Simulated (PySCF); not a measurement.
Gas-phase reaction: TiO2 + 2 HO2 + 2 Cl2 → TiCl4.H2O + 5 O

Method: PySCF energies (xtb for GFN2) plus ideal-gas RRHO corrections (1 bar). † marks an energy on the PBE0/def2-TZVP geometry and frequencies; other levels use their own. Open shells (unrestricted): HO2 (multiplicity 2), O (multiplicity 3, electronic degeneracy 9); the rest are closed-shell singlets. GFN2 has no spin-polarisation term. Spin-orbit splitting is ignored; it lowers the true energy and changes the entropy of O. B3LYP is the form with VWN-RPA correlation. Adducts (TiCl4.H2O) have no counterpoise correction, and HF, PBE, BLYP, B3LYP and PBE0 lack dispersion. TiCl4.H2O: computed as isolated molecules; such fragments, hydroxides, amides, oligomers or adducts are transient or little studied in the gas. The harmonic model lacks anharmonicity and excited electronic states, which grow with temperature; levels with a mode under 35 cm⁻¹ are left out. Soft modes under 120 cm⁻¹ make the harmonic entropy rough for TiCl4.H2O.

ΔH° and ΔS° at 298 K: B3LYP/def2-TZVP† 521 kJ, 74 J/K; BLYP/def2-TZVP† 688 kJ, 74 J/K; GFN2-xTB 1897 kJ, 84 J/K; HF/def2-TZVP† -616 kJ, 74 J/K; M06-2X/def2-TZVP† 425 kJ, 74 J/K.

Q: With the heat capacities included, give log10 K (1 bar) at 600, 1400, 1800, 2000, 2500 K from B3LYP/def2-TZVP†, BLYP/def2-TZVP†, GFN2-xTB, HF/def2-TZVP†, M06-2X/def2-TZVP†.

A: 
```csv
T (K),B3LYP/def2-TZVP†,BLYP/def2-TZVP†,GFN2-xTB,HF/def2-TZVP†,M06-2X/def2-TZVP†
600,-40.8,-55.4,-160.1,58.1,-32.5
1400,-13.4,-19.6,-64.2,29.1,-9.8
1800,-8.5,-13.4,-47.9,24.5,-5.8
2000,-6.8,-11.2,-42.2,22.9,-4.3
2500,-3.6,-7.1,-31.9,20.1,-1.6
```
